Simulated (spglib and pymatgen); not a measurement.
Given:

```
CELL_PARAMETERS angstrom
      2.75100     1.58829     4.35572
     -2.75100     1.58829     4.35572
      0.00000    -3.17658     4.35572
ATOMIC_POSITIONS crystal
  Ni 0.50000 0.50000 0.00000
  Ni 0.00000 0.50000 0.50000
  Ni 0.50000 0.00000 0.50000
  Sn 0.00000 0.00000 0.00000
  Sn 0.50000 0.50000 0.50000
  S  0.22070 0.22070 0.22070
  S  0.77930 0.77930 0.77930
```

### Question
What is the symmetry of this crystal? Give space group, standard cell and sites.

### Answer
Trigonal, point group -3m, Pearson symbol hR7; the primitive cell holds 7 atoms. Sites, in one of the equivalent choices of origin:

Space group R-3m, hexagonal axes (No. 166); a = 5.5020 Å, b = 5.5020 Å, c = 13.0672 Å, α = 90.00°, β = 90.00°, γ = 120.00°

```csv
atom,site,symmetry,x,y,z
Ni,9e,.2/m,0.0000,0.5000,0.0000
Sn,3a,-3m,0.0000,0.0000,0.0000
Sn,3b,-3m,0.0000,0.0000,0.5000
S,6c,3m,0.0000,0.0000,0.2207
```

Coordinates from mp-5528 of the Materials Project (computed, not measured). Analysis: spglib and pymatgen, 0.01 Å.
